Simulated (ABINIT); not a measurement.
A series of runs on Cu₄Br₃Cl (I4/mmm, 8 atoms in the cell)

```xyz
8
Lattice="-2.6632 2.6632 5.3130 2.6632 -2.6632 5.3130 2.6632 2.6632 -5.3130" Properties=species:S:1:pos:R:3 pbc="T T T"
Cu     2.6632     0.0000     0.0000
Cu     0.0000     2.6632     0.0000
Cu     0.0000     0.0000     2.6951
Cu     0.0000     0.0000     7.9310
Br     0.0000     2.6632     2.6565
Br     2.6632     0.0000     2.6565
Br     0.0000     0.0000     0.0000
Cl     0.0000     0.0000     5.3130
```

Base run A: PBEsol, PAW (JTH v2.0 PBE PAW, files made for PBE) run with ABINIT, self-consistent single point.

Its settings: pseudos = [Cu.GGA_PBE-JTH.xml, Br.GGA_PBE-JTH.xml, Cl.GGA_PBE-JTH.xml]; ecut = 60 Ry; pawecutdg = 120 Ry; pawxcdev = 0; ixc = -116133; occopt = 3; tsmear = 0.1 eV; ngkpt = 4 4 4; nshiftk = 1; shiftk = 0 0 0; potentials = JTH v2.0 PBE PAW; nband = 65; kptopt = 1; nstep = 80; tolvrs = 1e-11.

The starting cell comes from a database of computed structures (which also holds hypothetical and non-ambient phases and stackings), without a prior relaxation at this level. Spin polarisation is off, so a magnetic state, if there is one, cannot be reached. The potentials were made for another functional than the one used. In the base run, with a pressure of about -4 GPa the cell is away from its equilibrium volume at this level. The run gives no clean gap (levels at the Fermi energy touch, overlap or are partly filled at this smearing), which alone does not show that the compound is a metal.

Run A gave: pressure (GPa) -3.91; largest force (eV/Å) 0.096.

Runs:
- B: usepawu: default → 1; lpawu: default → 2 -1 -1; upawu: default → 1 0 0 eV; jpawu: default → 0 0 0 eV [PBEsol+U]
- C: usepawu: default → 1; lpawu: default → 2 -1 -1; upawu: default → 2 0 0 eV; jpawu: default → 0 0 0 eV [PBEsol+U]
- D: usepawu: default → 1; lpawu: default → 2 -1 -1; upawu: default → 3 0 0 eV; jpawu: default → 0 0 0 eV [PBEsol+U]
- E: usepawu: default → 1; lpawu: default → 2 -1 -1; upawu: default → 4 0 0 eV; jpawu: default → 0 0 0 eV [PBEsol+U]
- F: usepawu: default → 1; lpawu: default → 2 -1 -1; upawu: default → 5 0 0 eV; jpawu: default → 0 0 0 eV [PBEsol+U]

What does run D change against A?

The pressure goes from -3.91 to -3.39 GPa and the largest force hardly changes (0.096 to 0.095 eV/Å).

What does run C change against A?

The pressure goes from -3.91 to -3.56 GPa and the largest force moves little (0.096 to 0.095 eV/Å).

What does run E change against A?

The pressure goes from -3.91 to -3.22 GPa and the largest force hardly changes (0.096 to 0.095 eV/Å).

```
run  pressure (GPa)  largest force (eV/Å)
---  --------------  --------------------
A             -3.91                 0.096
B             -3.73                 0.096
C             -3.56                 0.095
D             -3.39                 0.095
E             -3.22                 0.095
F             -3.05                 0.094
```
